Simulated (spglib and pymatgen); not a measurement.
Li$_{2}$Co(SO$_{4}$)$_{2}$: a form to analyse

The cell below is in an arbitrary setting: basis, origin, orientation and order of atoms are not standard.

```xyz
26
Lattice="11.2196 -2.4140 3.8854 4.1902 13.1826 5.2791 1.8173 -9.4476 0.1448" Properties=species:S:1:pos:R:3 pbc="T T T"
Co     6.8963    -1.4917     4.0855
Co    12.5060    -2.6987     6.0282
Li     8.2200     8.6563     5.8722
Li    10.7725    -5.0596     3.6811
Li     3.7552    -2.1921     2.1539
Li     8.2321    -4.0728     2.9512
O      3.3400    -0.0658     1.7377
O      5.3978    11.8197     5.5339
O     14.2722     1.6208     7.9957
O      6.5774    -5.3556     2.4922
O      4.4235     1.1089     3.5955
O      4.5703     5.9145     3.8897
O      8.6352     6.5300     6.2884
O     11.3773     4.9446     6.7899
O      6.5700     7.3680     5.4118
O     11.8175    -0.8944     5.1216
O     10.7399    -7.0183     4.0607
O      7.4049     0.5497     4.1364
O      9.3691    -4.0923     4.5755
O      4.6177    -3.8981     2.3794
O      9.1748     0.9146     5.7916
O      5.4052    -0.9039     2.6143
S      3.7725     4.9079     3.1273
S      7.3415     6.1086     5.6724
S      4.6337     0.3556     2.3537
S      8.2027     1.5562     4.8988
```

Task: What is the symmetry of this crystal? Give space group, standard cell and sites.

Result: Monoclinic, point group 2/m, Pearson symbol mP26; the primitive cell holds 26 atoms. Sites, in one of the equivalent choices of origin:

Space group P2₁/c (No. 14); a = 5.024 Å, b = 8.206 Å, c = 8.914 Å, α = 90.00°, β = 121.78°, γ = 90.00°

| atom | site | symmetry | x | y | z |
|---|---|---|---|---|---|
| Li | 4e | 1 | 0.0129 | 0.6350 | 0.1016 |
| Co | 2a | -1 | 0.0000 | 0.0000 | 0.0000 |
| S | 4e | 1 | 0.3346 | 0.3042 | 0.3017 |
| O | 4e | 1 | 0.1822 | 0.4176 | 0.1522 |
| O | 4e | 1 | 0.2045 | 0.1355 | 0.2462 |
| O | 4e | 1 | 0.2809 | 0.3518 | 0.4455 |
| O | 4e | 1 | 0.3195 | 0.8027 | 0.1240 |

The structure is the DFT-relaxed one (GGA, GGA+U or r2SCAN) of Materials Project entry mp-1194281. (spglib and pymatgen; tolerance 0.01 Å.)
